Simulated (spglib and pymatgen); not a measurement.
# TePIr structure problem

An unreduced description of a crystal follows.

```cif
data_Ir8P8Te8
_chemical_formula_sum 'Ir8 P8 Te8'
_space_group_name_H-M_alt 'P 1'
_space_group_IT_number 1
_cell_length_a 15.08935
_cell_length_b 8.63814
_cell_length_c 6.10611
_cell_angle_alpha 134.981
_cell_angle_beta 66.130
_cell_angle_gamma 89.979
loop_
_space_group_symop_operation_xyz
  'x, y, z'
loop_
_atom_site_label
_atom_site_type_symbol
_atom_site_fract_x
_atom_site_fract_y
_atom_site_fract_z
_atom_site_occupancy
Ir1 Ir 0.37218 0.93289 0.38732 1
Ir2 Ir 0.65454 0.01083 0.22690 1
Ir3 Ir 0.37218 0.43289 0.43132 1
Ir4 Ir 0.15454 0.15053 0.32260 1
Ir5 Ir 0.15454 0.65053 0.36660 1
Ir6 Ir 0.65454 0.51083 0.18290 1
Ir7 Ir 0.87218 0.79319 0.29162 1
Ir8 Ir 0.87218 0.29319 0.24762 1
P1 P 0.82309 0.71169 0.61349 1
P2 P 0.32309 0.11257 0.26181 1
P3 P 0.70363 0.83115 0.35241 1
P4 P 0.32309 0.61257 0.01437 1
P5 P 0.20363 0.73203 0.75329 1
P6 P 0.82309 0.21169 0.86093 1
P7 P 0.70363 0.33115 0.59985 1
P8 P 0.20363 0.23203 0.00073 1
Te1 Te 0.44035 0.25124 0.78148 1
Te2 Te 0.94035 0.83850 0.86874 1
Te3 Te 0.08637 0.10522 0.74548 1
Te4 Te 0.58637 0.19248 0.07670 1
Te5 Te 0.94035 0.33850 0.62478 1
Te6 Te 0.58637 0.69248 0.83274 1
Te7 Te 0.08637 0.60522 0.98944 1
Te8 Te 0.44035 0.75124 0.53752 1
```

Determine the space group and list the independent atoms.

Orthorhombic, point group mmm, Pearson symbol oP24; the primitive cell holds 24 atoms. Sites, in one of the equivalent choices of origin:

Space group Pbca (No. 61); a = 6.106 Å, b = 6.110 Å, c = 12.372 Å, α = 90.00°, β = 90.00°, γ = 90.00°

| atom | site | symmetry | x | y | z |
|---|---|---|---|---|---|
| Te | 8c | 1 | 0.3780 | 0.2936 | 0.4270 |
| P | 8c | 1 | 0.1237 | 0.0496 | 0.1903 |
| Ir | 8c | 1 | 0.4780 | 0.1802 | 0.1412 |

Structure: Materials Project mp-1191625, relaxed with DFT. By spglib and pymatgen, symprec 0.01 Å.
